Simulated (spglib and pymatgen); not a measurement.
```
CELL_PARAMETERS angstrom
      8.68459     0.00000     0.00000
      0.00000     8.68459     0.00000
      0.00000     0.00000     2.96542
ATOMIC_POSITIONS crystal
  V  0.84270 0.15730 0.50000
  V  0.15730 0.84270 0.50000
  V  0.34270 0.34270 0.00000
  V  0.65730 0.65730 0.00000
  V  0.38733 0.61267 0.50000
  V  0.61267 0.38733 0.50000
  V  0.88733 0.88733 0.00000
  V  0.11267 0.11267 0.00000
  V  0.88509 0.62675 0.50000
  V  0.11491 0.37325 0.50000
  V  0.87325 0.38509 0.00000
  V  0.12675 0.61491 0.00000
  V  0.38509 0.87325 0.00000
  V  0.61491 0.12675 0.00000
  V  0.37325 0.11491 0.50000
  V  0.62675 0.88509 0.50000
  N  0.00000 0.00000 0.50000
  N  0.50000 0.50000 0.00000
```

Problem. Write the same structure as an XYZ file.

Solution. 
```xyz
18
Lattice="8.6846 0.0000 0.0000 0.0000 8.6846 0.0000 0.0000 0.0000 2.9654" Properties=species:S:1:pos:R:3 pbc="T T T"
V      7.3185     1.3661     1.4827
V      1.3661     7.3185     1.4827
V      2.9762     2.9762     0.0000
V      5.7084     5.7084     0.0000
V      3.3638     5.3208     1.4827
V      5.3208     3.3638     1.4827
V      7.7061     7.7061     0.0000
V      0.9785     0.9785     0.0000
V      7.6866     5.4431     1.4827
V      0.9979     3.2415     1.4827
V      7.5838     3.3443     0.0000
V      1.1008     5.3402     0.0000
V      3.3443     7.5838     0.0000
V      5.3402     1.1008     0.0000
V      3.2415     0.9979     1.4827
V      5.4431     7.6866     1.4827
N      0.0000     0.0000     1.4827
N      4.3423     4.3423     0.0000
```

The structure is the DFT-relaxed one (GGA, GGA+U or r2SCAN) of Materials Project entry mp-1188283. By spglib and pymatgen, symprec 0.01 Å.
